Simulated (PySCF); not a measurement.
C2H3BO3, SMILES OB1OCC1=O. Atoms are numbered in the order given.

```xyz
9

O     -1.3133     1.6150     0.0000
C     -0.4240     0.8037     0.0000
C      1.1218     0.9379     0.0000
O      1.2767    -0.5157     0.0000
B     -0.0731    -0.7878     0.0000
O     -0.6313    -2.0121     0.0000
H      1.5599     1.3900     0.9047
H      1.5599     1.3900    -0.9047
H     -1.5987    -1.9891     0.0000
```

The structure is a stationary point at TPSSh-D3(BJ)/def2-SVP. The structure was generated by enumeration, and PubChem lists no compound with its InChIKey, so it may never have been made. The values are those of a single conformer.

Two levels are set side by side: PBE/pcSseg-1 (PySCF) and KT2/pcSseg-1 (PySCF). GIAO shifts against BF3 (¹¹B), H2O (¹⁷O), TMS (¹H), TMS (¹³C) at the same level; non-relativistic, no solvent, atoms listed together averaged. Differences are taken from unrounded values.

```csv
quantity,KT2,PBE,PBE minus KT2
δ(¹⁷O) of O1 (ppm),746.3,811.0,64.7
δ(¹³C) of C2 (ppm),219.8,235.8,16.0
δ(¹³C) of C3 (ppm),88.5,92.3,3.8
δ(¹⁷O) of O4 (ppm),203.8,214.9,11.2
δ(¹¹B) of B5 (ppm),15.5,16.1,0.6
δ(¹⁷O) of O6 (ppm),117.0,124.6,7.6
"δ(¹H) of H7, H8 (ppm)",4.88,4.95,0.07
δ(¹H) of H9 (ppm),4.12,4.20,0.07
```

Rough cost on one machine, each run with all the roots and properties that it gave: KT2 against PBE within a factor of 2.
